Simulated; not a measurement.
Level of theory: frozen-core CCSD(T)/cc-pVTZ // r2SCAN-D4/def2-TZVP.

Input for the program:
```yaml
crystal:
  periodic: [false, false, false]
  atoms:
    - { symbol: Si, position_ang: [-0.719575, 0.012608, -0.019783] }
    - { symbol: Ga, position_ang: [1.615561, 0.650086, 0.225279] }
    - { symbol: H, position_ang: [-1.172313, -0.472247, 1.315834] }
    - { symbol: H, position_ang: [-0.993705, -1.061737, -1.016304] }
    - { symbol: H, position_ang: [-1.549914, 1.194402, -0.373004] }
    - { symbol: H, position_ang: [2.819945, -0.323112, -0.132021] }
basis:
  gaussian: { orbitals: cc-pVTZ }
correlation:
  method: ccsd_t
magnetization:
  spin_polarized: true
  initial_magnetization: 1
```

Output:

```
Functional definition: HF
792 factors; integrals over basis functions are off by at most 1.5e-3 eV
mean field evaluation 1: about -60258.7651 eV, gradient 9.1e0 eV
mean field evaluation 2: about -60258.7654 eV, gradient 9.1e0 eV
mean field evaluation 4: about -60260.0770 eV, gradient 1.7e0 eV
mean field evaluation 8: about -60260.1142 eV, gradient 4.1e-3 eV
mean field evaluation 16: about -60260.1127 eV, gradient 2.2e-1 eV
mean field evaluation 32: about -60258.6195 eV, gradient 9.5e-2 eV
mean field evaluation 64: about -60258.6182 eV, gradient 5.4e-2 eV
mean field -60260.11421947 eV, -2214.5183517932 hartree, gradient 8.2e-6 eV, S^2 0.759294; 3 other end points of the search recorded, 0 dependent functions left out
determinant -60260.11421947 eV, -2214.5183517932 hartree, with singles and doubles -60268.51163543 eV, -2214.8269511377 hartree
determinant -60258.61941440 eV, -2214.4634187200 hartree, with singles and doubles -60267.13703033 eV, -2214.7764353319 hartree
14 core orbitals not correlated
reference -60260.11421947 eV, -2214.5183517932 hartree; 11, 10 occupied and 108, 109 virtual orbitals, 792 factors
second order -7.25408055 eV of doubles, -0.00000000 eV of singles
cycle   1  -8.23769018 eV  change   -5.3e-1 eV  update   2.4e-2
cycle   2  -8.25370188 eV  change   -1.6e-2 eV  update   6.3e-3
cycle   3  -8.25585877 eV  change   -2.2e-3 eV  update   2.6e-3
cycle   4  -8.25820435 eV  change   -2.3e-3 eV  update   8.7e-4
cycle   5  -8.25815620 eV  change    4.8e-5 eV  update   3.9e-4
cycle   6  -8.25844271 eV  change   -2.9e-4 eV  update   1.5e-4
cycle   7  -8.25842616 eV  change    1.7e-5 eV  update   6.2e-5
cycle   8  -8.25843429 eV  change   -8.1e-6 eV  update   3.2e-5
cycle   9  -8.25842257 eV  change    1.2e-5 eV  update   1.9e-5
perturbative correction -0.34700945 eV, -0.0127523619 hartree
Total energy: -60268.71965149 eV, -2214.8345955867 hartree
```

Cost: around 30 core-seconds (rough).
